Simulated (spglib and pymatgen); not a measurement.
```yaml
crystal:
  lattice:
    - [4.28195, 0.00000, 0.00000]
    - [0.00000, 4.28195, 0.00000]
    - [0.00000, 0.00000, 4.28195]
  atoms:
    - { symbol: Yb, position: [0.00000, 0.00000, 0.00000] }
    - { symbol: B, position: [0.50000, 0.50000, 0.50000] }
    - { symbol: Pd, position: [0.50000, 0.00000, 0.50000] }
    - { symbol: Pd, position: [0.00000, 0.50000, 0.50000] }
    - { symbol: Pd, position: [0.50000, 0.50000, 0.00000] }
```

Question: Convert this structure to an XYZ file.

Answer: 
```xyz
5
Lattice="4.2819 0.0000 0.0000 0.0000 4.2819 0.0000 0.0000 0.0000 4.2819" Properties=species:S:1:pos:R:3 pbc="T T T"
Yb     0.0000     0.0000     0.0000
B      2.1410     2.1410     2.1410
Pd     2.1410     0.0000     2.1410
Pd     0.0000     2.1410     2.1410
Pd     2.1410     2.1410     0.0000
```

The structure is the DFT-relaxed one (GGA, GGA+U or r2SCAN) of Materials Project entry mp-10135. By spglib and pymatgen, symprec 0.01 Å.
